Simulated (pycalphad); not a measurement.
Effect of Zn content in Al-Zn-Sn

All values are pycalphad results on the COST 507 light-alloy database (1999) (1 atm), not direct measurements. The data set is of 1999 and partly superseded. Amounts are mole fractions of atoms.

| alloy | liquidus (°C) | first solid | solidus (°C) | phases at 252 °C |
|---|---|---|---|---|
| Al-4.1Zn-2.76Sn (at.%) | 630 | fcc | 204 | fcc 0.97, liquid 0.03 |
| Al-6.14Zn-2.76Sn (at.%) | 623 | fcc | 198 | fcc 0.97, liquid 0.03 |
| Al-8.19Zn-2.76Sn (at.%) | [?] | fcc | 198 | [?] |
| Al-16.38Zn-2.76Sn (at.%) | 591 | fcc | 198 | fcc 0.90, hcp (Zn) 0.06, liquid 0.04 |

Question: Complete the blanks.

Answer: 
- Al-8.19Zn-2.76Sn (at.%), liquidus (°C): 616
- Al-8.19Zn-2.76Sn (at.%), phases at 252 °C: fcc 0.96, liquid 0.04
